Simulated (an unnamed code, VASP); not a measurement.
**Cs2KSBr: VASP beside the unnamed code**

Wanted: the spread between two codes on one cell, functional and k mesh. The cell is generated by rule, not measured, and may not be a known phase. The cell is taken from a series of runs on this material, whose earlier steps may have relaxed, scaled, displaced or heated it; both programs get it as it stands.

Method: plane waves, with VASP 6.6.1 beside it; PBE, in the unnamed code.

The structure was built from a prototype and need not be the compound's stable phase.

### 1. The starting structure

Symmetry: P4/mmm, No. 123, tetragonal system. The conventional cell has a = 6.602 Å, b = 6.602 Å, c = 5.861 Å, α = 90.00°, β = 90.00°, γ = 90.00°. Nearest to Br lie 8 Cs at 4.41 Å. Nearest to S lie 2 K at 2.93 Å and 4 Cs at 3.30 Å. Nearest to Cs lie 2 S at 3.30 Å and 4 K at 4.41 Å and 4 Br at 4.41 Å. K has 2 S at 2.93 Å nearest. It derives from K3SBr. Farther neighbours and most contacts between anions are not listed.

### 2. The unnamed code: G0W0 gap, PBE

The unnamed code runs on its default PAW (the set named soft_2) files.

Quasiparticle shifts depend on high empty states and on the cores, so they are the hardest test of two PAW sets.

input.yaml reads:

```yaml
crystal:
  lattice:
    - [6.6021744674, 0.0, 0.0]
    - [0.0, 6.6021744674, 0.0]
    - [0.0, 0.0, 5.8606464128]
  atoms:
    - { symbol: Br, position: [0.0, 0.0, 0.0] }
    - { symbol: S, position: [0.5, 0.5, 0.5] }
    - { symbol: Cs, position: [0.0, 0.5, 0.5] }
    - { symbol: K, position: [0.5, 0.5, 0.0] }
    - { symbol: Cs, position: [0.5, 0.0, 0.5] }
kpoints:
  mp_grid: { grid: [2, 2, 2] }
hamiltonian:
  xc: pbe
scf:
  occupations: { method: fixed }
gw:
  n_empty_bands: 762
  ecut_chi: 120.0
  qp_bands: [v2, c2]
  qp_kpoints: band_edges
  screening: { model: contour_deformation }
```

On the command line:

```console
$ dft run input.yaml --threads 4 --pin off --max-ram 17510MiB --backend cpu --events-out ev --progress --plain --runs-dir out
```

Numbers of over 12 decimals in the logs are rounded to 6 here.

What it wrote:

```text
Engine: dft, aarch64-unknown-linux-gnu
Pseudopotentials: kind: paw
Pseudopotential: Br, paw, valence charge 7, recommended cutoff 420 eV (normal), Br.paw
Pseudopotential: S, paw, valence charge 6, recommended cutoff 420 eV (normal), S.paw
Pseudopotential: Cs, paw, valence charge 9, recommended cutoff 420 eV (normal), Cs.paw
Pseudopotential: K, paw, valence charge 9, recommended cutoff 420 eV (normal), K.paw
Functional definition: PBE
  parameter kappa = 0.804
  parameter beta = 0.066725
  exchange = pbe_x(kappa = kappa, mu = beta*pi^2/3)
  correlation = pbe_c(beta = beta)
Crystal: 5 atoms, lattice volume = 255.458 Å³
Basis set: ecut = 420 eV, 5003 PW (Γ)
Bands: 25, of which v1, the nominal top of the filled ones, is band 20 counted from 1 (19 counted from 0)
Symmetry: 16 space group operations
Space group: P4/mmm (ITA 123), of the structure as read, at distance tolerance 6.3e-5 Å
k-points: 6 of 8
Non-local potential: Br, projectors of the file, l = 0: 2, l = 1: 2, l = 2: 2
Non-local potential: S, projectors of the file, l = 0: 2, l = 1: 2, l = 2: 2
Non-local potential: Cs, projectors of the file, l = 0: 3, l = 1: 2, l = 2: 2, l = 3: 2
Non-local potential: K, projectors of the file, l = 0: 3, l = 1: 2, l = 2: 2
PAW form: soft (Blöchl's): semilocal exchange-correlation on the pseudo side does not see the compensation charge
PAW one-centre angular grid: Br, 110 points (default); XC on 64 Gauss nodes
PAW one-centre angular grid: S, 110 points (default); XC on 64 Gauss nodes
PAW one-centre angular grid: Cs, 194 points (default); XC on 64 Gauss nodes
PAW one-centre angular grid: K, 110 points (default); XC on 64 Gauss nodes
Initial density: superposition of atomic densities (neutral atoms: chi_scale 0, normalization atom), corrected by the library's trained network
Initial wavefunctions: pseudopotential atomic-orbital guess
Functional: x = pbe(κ = 0.804, μ = 0.219515), c = pbe(β = 0.066725)
SCF iter   1: F=—  HF=-16570.476782 eV  |F-HF|=—  |Δ(HF+E_count)|=         —  Δρ=2.27e-3  dr2=3.49e-2  ethr=1.77e-3  ⟨swp⟩=5.5  Hψ=601  notcnv=0  defer=12
preconditioner: auto → Resta (q_TF=auto, 2.003 Å⁻¹)  ε∞=2.6  [insulator: Δε(μ)=1.352 eV  Ē_g=10.867 eV  n_scr=30 (ndim 8)  ℏωp=13.5 eV  f_vac=0.143  ε∞_Penn≈2.6]
SCF iter   2: F=—  HF=-16570.467783 eV  |F-HF|=—  |Δ(HF+E_count)|=   9.00e-3  Δρ=6.95e-4  dr2=2.13e-3  ethr=8.73e-5  ⟨swp⟩=2.7  Hψ=290  notcnv=0  defer=18
SCF iter   3: F=—  HF=-16570.467567 eV  |F-HF|=—  |Δ(HF+E_count)|=   2.16e-4  Δρ=3.43e-4  dr2=6.24e-4  ethr=5.32e-6  ⟨swp⟩=2.0  Hψ=261  notcnv=0  defer=17
SCF iter   4: F=—  HF=-16570.467639 eV  |F-HF|=—  |Δ(HF+E_count)|=   7.28e-5  Δρ=6.63e-5  dr2=1.93e-5  ethr=1.56e-6  ⟨swp⟩=2.0  Hψ=235  notcnv=0  defer=17
SCF iter   5: F=—  HF=-16570.467659 eV  |F-HF|=—  |Δ(HF+E_count)|=   1.91e-5  Δρ=2.23e-5  dr2=2.49e-6  ethr=4.82e-8  ⟨swp⟩=2.0  Hψ=260  notcnv=0  defer=13
SCF iter   6: F=-16570.467660 eV  HF=-16570.467660 eV  |F-HF|=1.33e-7  |Δ(HF+E_count)|=   1.08e-6  Δρ=5.89e-6  dr2=9.41e-8  ethr=2.50e-10  ⟨swp⟩=10.2  Hψ=862  notcnv=0
SCF 1 converged in 6 iterations: F = -16570.467660 eV  dr2 = 9.41e-8
  greatest PAW one-centre occupation: 0.987 electrons in one spin orbital (limit 2), on the K atom at site 3 (counted from 0), in its partial waves of l = 0
NSCF: frozen V_eff on 6 k-points
G₀W₀ screening: q 1/6
[... further progress lines ...]
SCF converged after 6 iterations
Free energy (F): -16570.467660 eV
Harris-Foulkes:  -16570.467660 eV  (|F-HF|=1.33e-7)
Internal energy: -16570.467660 eV  (E = F + TS)
E sigma→0 (E₀):  -16570.467660 eV
Fermi energy:    2.779545 eV
--- Per-component energies (eV) ---
  E_band       = -289.010518
  E_kinetic    = 781.478833
  E_local      = -1814.523729  (includes V_loc(G=0)·N_el)
  E_nonlocal   = 171.146501
  E_hartree    = 635.612610
  E_xc         = -847.571425
  E_vxc        = -611.514389  (∫ρ·V_xc dr)
  E_paw        = -13762.173622  (= ΣΔE_a)
  E_vpaw       = -86.821114  (= ΣTr[D̂ρ^β])
  E_aug_tail   = -0.000005  (compensation charges beyond the density's cutoff)
  E_ewald      = -1734.436823
  E_smearing   = -0.000000  (= −TS)
  E_closure    = -0.000000  (closes the sum)
  Σ components = -16570.467660   (vs F -16570.467660, Δ=0.00e0)
--- Band table (eV; the first three rows and the last of 6) ---
  k-point 0: bands = [... 16 lower, 0.5675, 2.4702, 2.7795, 2.7795, 3.9489, 5.5160, 5.7026, 5.9150, ... 1 higher]
  k-point 1: bands = [... 16 lower, 0.4427, 1.6835, 2.7033, 2.7033, 5.4622, 5.9859, 6.2621, 6.4267, ... 1 higher]
  k-point 2: bands = [... 16 lower, 0.5317, 1.8066, 2.3669, 2.6829, 5.0881, 5.3059, 6.2761, 6.7093, ... 1 higher]
  k-point 5: bands = [... 16 lower, 0.4860, 1.4740, 1.6534, 1.6534, 5.8757, 5.9864, 6.5452, 6.5452, ... 1 higher]
--- G₀W₀: contour deformation, 7 samples at zero and on the imaginary axis and 1 off it, 8 q-points, 762 empty bands' worth ---
  eigenvalues of the whole cell's RPA ε∞ on this k-mesh (on a slab, of 1 + 4πα/V) = 2.7858, 3.3200, 3.3200; static W/v taken at q = 0 is 0.320773
  bands read: the sum over 782 bands ends inside a degenerate multiplet in 1 slot, whose members it reads at an even weight; the widest, k=5: bands 782 to 783 (counted from 1) at 1/2 each
  gw.qp_kpoints: band_edges: 6 of 6 stored k-points solved, in 1 pass; an edge of the gap read off the rows below is read off those points alone
  `?` marks the rows in doubt; gw_qp.tsv's column doubts and the gw_qp event give each row's grounds
    ik  band        ε_KS         Σx   Σc(E_QP)       V_xc       Z   E_QP_lin       E_QP  E_QP is
     0    19      2.7795   -17.7707     1.8396   -14.5157  0.7178     1.5853     1.3642  root ?
     0    20      2.7795   -17.7707     1.8396   -14.5157  0.7178     1.5853     1.3642  root ?
     0    21      3.9489    -2.8477    -2.8649    -6.0238  0.7949     4.2663     4.2601  root
     0    22      5.5160    -2.7062    -2.9994    -6.1303  0.7919     5.9535     5.9406  root
     1    19      2.7033   -17.5975     1.8333   -14.3502  0.7176     1.5100     1.2893  root ?
     1    20      2.7033   -17.5975     1.8333   -14.3502  0.7176     1.5100     1.2893  root ?
     1    21      5.4622    -3.3615    -2.9444    -6.6982  0.7822     5.8655     5.8544  root
     1    22      5.9859    -4.6251    -3.1386    -8.2405  0.7790     6.4800     6.4627  root
     2    19      2.3669   -17.3028     1.9315   -13.9438  0.7129     1.1468     0.9393  root ?
     2    20      2.6829   -17.4765     1.8258   -14.2307  0.7182     1.4805     1.2629  root ?
     2    21      5.0881    -3.1490    -2.9220    -6.4273  0.7877     5.4531     5.4444  root
     2    22      5.3059    -3.9509    -3.0024    -7.3634  0.7821     5.7281     5.7161  root
     3    19      1.7604   -16.4047     2.0853   -12.9224  0.6983     0.5472     0.3635  root ?
     3    20      2.6169   -17.3621     1.8246   -14.1199  0.7177     1.4170     1.1994  root ?
     3    21      5.9164    -3.3136    -2.9892    -6.6989  0.7844     6.3238     6.3125  root
     3    22      6.3149    -4.2489    -3.1927    -7.9716  0.7666     6.8679     6.8448  root
     4    19      1.7459   -16.3847     2.0790   -12.9047  0.6987     0.5265     0.3449  root ?
     4    20      2.2672   -17.0192     1.9264   -13.6619  0.7128     1.0400     0.8363  root ?
     4    21      6.0580    -2.7951    -3.0804    -6.2640  0.7823     6.4553     6.4465  root
     4    22      6.0644    -4.0614    -3.0622    -7.5510  0.7737     6.5057     6.4917  root
     5    19      1.6534   -16.0758     2.0821   -12.5989  0.6965     0.4379     0.2586  root ?
     5    20      1.6534   -16.0758     2.0821   -12.5989  0.6965     0.4379     0.2586  root ?
     5    21      5.8757    -3.2489    -3.1578    -6.9700  0.7861     6.4656     6.4390  root
     5    22      5.9864    -3.9302    -3.1098    -7.5760  0.7735     6.5460     6.5224  root
```

The job ended after 2.7 min (4 threads of Arm Neoverse V2, shared host; peak memory 4.5 GiB).

The column dr2 measures how far the density is from self-consistency, as an energy; F and HF (Harris–Foulkes) agree once it is small.

### 3. VASP: G0W0 gap, PBE

The same cell, functional and mesh now go to VASP, with its own data sets.

Lines of VASP's logs that name or quote its potential files are left out.

The run reads the wave functions of an earlier VASP run, which isn't shown here.

INCAR reads:

```
SYSTEM = Cs2KSBr
PREC = Accurate
ENCUT = 300
ISMEAR = 0
SIGMA = 0.01
LREAL = .FALSE.
GGA = PE
NBANDS = 782
ALGO = EVGW0
NELMGW = 1
ENCUTGW = 120
NOMEGA = 64
PRECFOCK = Fast
NBANDSGW = 28
LWAVE = .FALSE.
LCHARG = .FALSE.
```

POSCAR reads:

```
Cs2KSBr
1.0
    6.6021744674      0.0000000000      0.0000000000
    0.0000000000      6.6021744674      0.0000000000
    0.0000000000      0.0000000000      5.8606464128
Br S Cs K
1 1 2 1
Direct
    0.0000000000      0.0000000000      0.0000000000
    0.5000000000      0.5000000000      0.5000000000
    0.0000000000      0.5000000000      0.5000000000
    0.5000000000      0.0000000000      0.5000000000
    0.5000000000      0.5000000000      0.0000000000
```

KPOINTS reads:

```
Automatic mesh
0
Gamma
2 2 2
0 0 0
```

The projector-augmented-wave data sets are Br_GW, S_GW, Cs_sv_GW and K_sv_GW (PBE family, release 64).

On the command line:

```console
$ export OMP_NUM_THREADS=3
$ mpirun -np 1 vasp_std
```

What it wrote:

```text
[banner, memory and clock lines left out]
running    1 mpi-ranks, on    1 nodes
 distrk:  each k-point on    1 cores,    1 groups
 distr:  one band on    1 cores,    1 groups
 Offloading initialized ...    1 GPUs detected
 POSCAR found type information on POSCAR BrS CsK
 POSCAR found :  4 types and       5 ions
|                                                                             |
|           W    W    AA    RRRRR   N    N  II  N    N   GGGG   !!!           |
|           W    W   A  A   R    R  NN   N  II  NN   N  G    G  !!!           |
|           W    W  A    A  R    R  N N  N  II  N N  N  G       !!!           |
|           W WW W  AAAAAA  RRRRR   N  N N  II  N  N N  G  GGG   !            |
|           WW  WW  A    A  R   R   N   NN  II  N   NN  G    G                |
|           W    W  A    A  R    R  N    N  II  N    N   GGGG   !!!           |
|                                                                             |
|     The default for ENCUTGWSOFT is different in this version of VASP.       |
|     please manually set ENCUTGWSOFT =120 in the INCAR file.                 |
|                                                                             |

 LDA part: xc-table for (Slater+PW92), standard interpolation
 found WAVECAR, reading the header
 POSCAR, INCAR and KPOINTS ok, starting setup
 FFT: planning ... GRIDC
 FFT: planning ... GRID_SOFT
 FFT: planning ... GRID
 reading WAVECAR
 the WAVECAR file was read successfully
 initial charge from wavefunction

 The Fermi energy was updated, please check that it is located mid-gap
 values below the HOMO (VB) or above the LUMO (CB) will cause erroneous energies
 E-fermi :   1.6978

 calculate exact exchange contribution
 the WAVEDER file was read successfully
energies w=
    0.000    0.000    0.496    0.000    0.990    0.000    1.482    0.000
    1.971    0.000    2.456    0.000    2.936    0.000    3.410    0.000
    3.878    0.000    4.340    0.000    4.796    0.000    5.245    0.000
    5.688    0.000    6.125    0.000    6.557    0.000    6.983    0.000
    7.405    0.000    7.823    0.000    8.239    0.000    8.652    0.000
    9.063    0.000    9.474    0.000    9.885    0.000   10.298    0.000
   10.713    0.000   11.131    0.000   11.554    0.000   11.983    0.000
   12.419    0.000   12.863    0.000   13.318    0.000   13.785    0.000
   14.265    0.000   14.761    0.000   15.276    0.000   15.811    0.000
   16.370    0.000   16.957    0.000   17.574    0.000   18.226    0.000
   18.920    0.000   19.659    0.000   20.452    0.000   21.307    0.000
   22.233    0.000   23.242    0.000   24.350    0.000   25.572    0.000
   26.933    0.000   28.458    0.000   30.182    0.000   32.151    0.000
   34.423    0.000   37.077    0.000   40.219    0.000   44.001    0.000
   48.640    0.000   54.463    0.000   61.984    0.000   72.063    0.000
   86.253    0.000  107.673    0.000  143.652    0.000  216.466    0.000
 responsefunction array rank=     776
 LDA part: xc-table for (Slater+PW92), standard interpolation

 allocating  64 responsefunctions rank=   776
 shmem allocating  64 responsefunctions rank=   776
 response function shared by NCSHMEM nodes    1
 Doing            64  frequencies on each core in blocks of            64
NQ=   1    0.0000    0.0000    0.0000,
|.........|.........|.........|.........|.........|.........|.........|.........
 performed        506000 updates of chi_q(r,r)
 total number of BLAS operations       2285.75 Gflops
NQ=   2    0.5000    0.0000    0.0000,
|.........|.........|.........|.........|.........|.........|.........|.........
 performed       1100000 updates of chi_q(r,r)
 total number of BLAS operations       5002.49 Gflops
NQ=   3    0.5000    0.5000    0.0000,
|.........|.........|.........|.........|.........|.........|.........|.........
 performed       1606000 updates of chi_q(r,r)
 total number of BLAS operations       7442.95 Gflops
NQ=   4    0.0000    0.0000    0.5000,
|.........|.........|.........|.........|.........|.........|.........|.........
 performed       2112000 updates of chi_q(r,r)
 total number of BLAS operations       9845.82 Gflops
NQ=   5    0.5000    0.0000    0.5000,
|.........|.........|.........|.........|.........|.........|.........|.........
 performed       2706000 updates of chi_q(r,r)
 total number of BLAS operations      12591.39 Gflops
NQ=   6    0.5000    0.5000    0.5000,
|.........|.........|.........|.........|.........|.........|.........|.........
 performed       3212000 updates of chi_q(r,r)
 total number of BLAS operations      15031.85 Gflops
 resolving degeneracies of screened two electron integrals

 calculate QP shifts <psi_nk| G(iteration)W_0 |psi_nk>: iteration 1
 entering main loop
```

(Part 1 of 2 ends here.)

[Lines on the potential files, build, host, timing and source positions are cut from VASP's logs without a mark.]

[Logs are printed without paths, hosts, clocks, repeated set-up lines and the standing remarks that a program may print on its own settings, such as how far it seeks lower states.]

[Hosts, paths, dates, database ids (printed as entryN), source tags and the programs' standing remarks are cut or masked in the printed files.]

[VASP runs that did not converge can be left out without a line of their own.]
